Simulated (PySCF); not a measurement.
A run for PySCF: D3(BJ) and D4 dispersion corrections on C2H8BN (SMILES BN(C)C), a point of a torsion scan.

```python
from pyscf import gto
from pyscf.dispersion import dftd3, dftd4

mol = gto.M(
    atom='''
    B    -0.79966344    1.27675289    0.53804078
    N    -0.10322595    0.25562244   -0.11377799
    C    -0.42742670   -1.14392181    0.02575308
    C     0.49053055    0.50407707   -1.41595116
    H    -1.32483036    2.14258833   -0.05398822
    H    -1.15873661    1.05012291    1.63592505
    H    -1.17261449   -1.43469482   -0.72215133
    H    -0.83755903   -1.33219589    1.01581997
    H     0.46207406   -1.76745800   -0.11377995
    H     0.65328832    1.56973826   -1.55137524
    H     1.45448229   -0.00943698   -1.48593014
    H    -0.14759632    0.13747055   -2.22884565
    ''',
    basis='def2-svp',
    charge=0, spin=0, verbose=0, max_memory=1800)
d3, d4 = {}, {}
for xc in ['hf', 'pbe', 'blyp', 'revpbe', 'tpss', 'r2scan', 'b3lyp', 'pbe0', 'bhlyp', 'camb3lyp', 'b2plyp']:
    d3[xc] = float(dftd3.DFTD3Dispersion(mol, xc=xc, version='d3bj', atm=False).get_dispersion()['energy'])
    print(f'D3(BJ) {xc:10s} {d3[xc]:14.8f} Eh')
for xc in ['hf', 'pbe', 'blyp', 'revpbe', 'tpss', 'r2scan', 'b3lyp', 'pbe0', 'bhlyp', 'camb3lyp', 'b2plyp']:
    d4[xc] = float(dftd4.DFTD4Dispersion(mol, xc={'camb3lyp': 'cam-b3lyp'}.get(xc, xc), atm=True).get_dispersion()['energy'])
    print(f'D4     {xc:10s} {d4[xc]:14.8f} Eh')
```

It printed:

```
D3(BJ) hf            -0.06098050 Eh
D3(BJ) pbe           -0.00769409 Eh
D3(BJ) blyp          -0.01581890 Eh
D3(BJ) revpbe        -0.02013427 Eh
D3(BJ) tpss          -0.00947056 Eh
D3(BJ) r2scan        -0.00211136 Eh
D3(BJ) b3lyp         -0.01282428 Eh
D3(BJ) pbe0          -0.00644451 Eh
D3(BJ) bhlyp         -0.00965723 Eh
D3(BJ) camb3lyp      -0.00551024 Eh
D3(BJ) b2plyp        -0.00570471 Eh
D4     hf            -0.02771889 Eh
D4     pbe           -0.00704212 Eh
D4     blyp          -0.01598735 Eh
D4     revpbe        -0.02544367 Eh
D4     tpss          -0.00954833 Eh
D4     r2scan        -0.00176478 Eh
D4     b3lyp         -0.01122156 Eh
D4     pbe0          -0.00584679 Eh
D4     bhlyp         -0.00757724 Eh
D4     camb3lyp      -0.00578387 Eh
D4     b2plyp        -0.00490071 Eh
```

The run finished.

Cost: very roughly 0.020 core-seconds.
